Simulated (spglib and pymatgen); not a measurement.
Simulated powder pattern, Co Kα, λ = 1.79026 Å (kinematic, ideal powder, no thermal factors, no anomalous dispersion; the 14 strongest lines at most, above 1 %, up to 2θ = 90°):

```json
[
 {"2θ (°)": "13.64", "I/Imax (%)": "33"},
 {"2θ (°)": "27.28", "I/Imax (%)": "43"},
 {"2θ (°)": "27.47", "I/Imax (%)": "66"},
 {"2θ (°)": "29.22", "I/Imax (%)": "50"},
 {"2θ (°)": "30.87", "I/Imax (%)": "69"},
 {"2θ (°)": "30.95", "I/Imax (%)": "59"},
 {"2θ (°)": "31.04", "I/Imax (%)": "100"},
 {"2θ (°)": "31.48", "I/Imax (%)": "57"},
 {"2θ (°)": "32.76", "I/Imax (%)": "50"},
 {"2θ (°)": "34.38", "I/Imax (%)": "42"},
 {"2θ (°)": "51.30", "I/Imax (%)": "55"},
 {"2θ (°)": "52.86", "I/Imax (%)": "47"},
 {"2θ (°)": "55.54", "I/Imax (%)": "59"},
 {"2θ (°)": "55.86", "I/Imax (%)": "31"}
]
```

Task: Pick the candidate that matches the pattern.
A. Te7RuI6, P-1 (No. 2), a = 10.2667 Å, b = 10.4655 Å, c = 11.7275 Å, α = 102.30°, β = 103.59°, γ = 110.87°
B. TePdI2, P-1 (No. 2), a = 4.4391 Å, b = 7.2523 Å, c = 9.2871 Å, α = 68.32°, β = 80.76°, γ = 82.76°
C. Ga3Te3I, Pnma (No. 62), a = 11.3781 Å, b = 4.1359 Å, c = 20.1306 Å, α = β = γ = 90.00°
D. Nb3TeI7, P6₃mc (No. 186), a = b = 7.7318 Å, c = 14.4293 Å, α = β = 90.00°, γ = 120.00°

Result: C, Ga3Te3I, Pnma (No. 62), a = 11.3781 Å, b = 4.1359 Å, c = 20.1306 Å, α = β = γ = 90.00°

Other candidates: Te7RuI6, DFT-relaxed, Materials Project mp-1192722; TePdI2, DFT-relaxed, Materials Project mp-573321; Nb3TeI7, DFT-relaxed, Materials Project mp-29689.

The structure is the DFT-relaxed one (GGA, GGA+U or r2SCAN) of Materials Project entry mp-28608. By spglib and pymatgen, symprec 0.01 Å.
